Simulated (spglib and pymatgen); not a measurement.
Space group P2₁/c (No. 14); a = 5.117 Å, b = 5.423 Å, c = 9.099 Å, α = 90.00°, β = 119.96°, γ = 90.00°

```csv
atom,site,symmetry,x,y,z
Sc,4e,1,0.2056,0.5706,0.2304
Mn,2d,-1,0.5000,0.0000,0.5000
Mn,2a,-1,0.0000,0.0000,0.0000
O,4e,1,0.1953,0.3187,0.4002
O,4e,1,0.5748,0.4224,0.2269
O,4e,1,0.8717,0.3126,0.0529
```

**Question.** List all atoms of the conventional cell.

**Answer.** 20 atoms, in fractional coordinates:

| atom | x | y | z |
|---|---|---|---|
| Sc | 0.2056 | 0.5706 | 0.2304 |
| Sc | 0.2056 | 0.9294 | 0.7304 |
| Sc | 0.7944 | 0.0706 | 0.2696 |
| Sc | 0.7944 | 0.4294 | 0.7696 |
| Mn | 0.5000 | 0.0000 | 0.5000 |
| Mn | 0.5000 | 0.5000 | 0.0000 |
| Mn | 0.0000 | 0.0000 | 0.0000 |
| Mn | 0.0000 | 0.5000 | 0.5000 |
| O | 0.1953 | 0.1813 | 0.9002 |
| O | 0.1953 | 0.3187 | 0.4002 |
| O | 0.8047 | 0.6813 | 0.5998 |
| O | 0.8047 | 0.8187 | 0.0998 |
| O | 0.4252 | 0.5776 | 0.7731 |
| O | 0.4252 | 0.9224 | 0.2731 |
| O | 0.5748 | 0.0776 | 0.7269 |
| O | 0.5748 | 0.4224 | 0.2269 |
| O | 0.1283 | 0.6874 | 0.9471 |
| O | 0.1283 | 0.8126 | 0.4471 |
| O | 0.8717 | 0.1874 | 0.5529 |
| O | 0.8717 | 0.3126 | 0.0529 |

The structure is the DFT-relaxed one (GGA, GGA+U or r2SCAN) of Materials Project entry mp-1105811. Worked out with spglib and pymatgen to 0.01 Å.
